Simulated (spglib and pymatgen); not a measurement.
**TbTe3: a form to analyse**

The cell below is in an arbitrary setting: basis, origin, orientation and order of atoms are not standard.

```
TbTe3
1.0
   11.03713    -9.95746   -21.73377
    5.32086    -0.61158   -12.96812
   -3.71975     4.52333    11.98903
Tb Te
2 6
Direct
  0.72346   0.49251   0.06767
  0.06590   0.99251   0.56767
  0.60150   0.49251   0.06767
  0.18786   0.99251   0.56767
  0.47001   0.99251   0.56767
  0.97003   0.49251   0.06767
  0.81933   0.99251   0.56767
  0.31935   0.49251   0.06767
```

**Question.** What is the symmetry of this crystal? Give space group, standard cell and sites.

**Answer.** Orthorhombic, point group mmm, Pearson symbol oS16; the primitive cell holds 8 atoms. Sites, in one of the equivalent choices of origin:

Space group Cmcm (No. 63); a = 4.337 Å, b = 26.331 Å, c = 4.339 Å, α = 90.00°, β = 90.00°, γ = 90.00°

```
atom  site  symmetry       x       y       z
----  ----  --------  ------  ------  ------
Tb      4c       m2m  0.0000  0.1712  0.2500
Te      4c       m2m  0.0000  0.0754  0.7500
Te      4c       m2m  0.0000  0.5753  0.2500
Te      4c       m2m  0.0000  0.2932  0.2500
```

Structure: Materials Project mp-1084847, relaxed with DFT. Analysis: spglib and pymatgen, 0.01 Å.
